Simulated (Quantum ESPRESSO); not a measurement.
```
BiRb3Br6
1.0
    0.00000     6.12209     6.12209
    6.12209     0.00000     6.12209
    6.12209     6.12209     0.00000
Rb Bi Br
3 1 6
Cartesian
  9.18313   9.18313   9.18313
  3.06104   3.06104   3.06104
  6.12208   6.12209   6.12209
  0.00000   0.00000   0.00000
  2.86746   6.12209   6.12209
  9.37671   6.12209   6.12209
  6.12208   2.86746   6.12209
  6.12208   9.37671   6.12209
  6.12208   6.12209   2.86746
  6.12208   6.12209   9.37671
```
Geometry: a computed entry of the Materials Project; it was not checked against measured cells. It is Rb3BiBr6 in Fm-3m; whether this form has been observed was not checked. Stability against distortions was not tested.

A lattice sum over point charges, one formal value an element (Rb +1, Bi +3, Br -1), with no Sternheimer factor, costs far less than a self-consistent run. Taken along the main axis of each site's self-consistent tensor, it gives:

| site | V along that axis, point charges (a.u.) |
|---|---|
| Br (atoms 5, 6, 7, 8, 9, 10) | 0.033 |

Problem. How do the values of a PBE PAW density (pw.x of a modified build of Quantum ESPRESSO, JTH datasets) with the all-electron reconstruction of Petrilli and co-workers compare?

Solution. 
```tsv
site	Vzz, PAW (a.u.)	PAW over point charges
Br	2.019	62
```
  Cores are frozen. Against all-electron runs on small test molecules, this scheme's |Vzz| missed by −5 % on Br.
